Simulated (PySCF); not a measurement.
Si(F)2(Br)(Me) (CH3BrF2Si), SMILES C[Si](F)(F)Br. Heavy atoms are numbered as in [CH3:1][Si:2]([F:3])([F:4])[Br:5]. Hydrogens are named by the atom that carries them.

Geometry optimised at PBE0-D3(BJ)/def2-SVP.

Calculation: PySCF with PBE/pcSseg-1.

GIAO shieldings, no solvent; atoms alike by connectivity are averaged. δ = σ(ref) − σ: ¹³C against TMS (σ = 182.0 ppm); ²⁹Si against TMS (σ = 335.4 ppm); ¹⁹F against CFCl3 (σ = 133.6 ppm); ¹H against TMS (σ = 31.49 ppm), references at their B3LYP-D3(BJ)/def2-TZVP geometries, non-relativistic (without spin–orbit terms, shifts of atoms bonded to Cl or Br come out too high).

```csv
nucleus,atoms,count,δ (ppm)
¹³C,C1 (CH3),1,3.9
²⁹Si,Si2,1,5.7
¹⁹F,F3,2,-137.1
¹H,H on C1,3,0.89
```
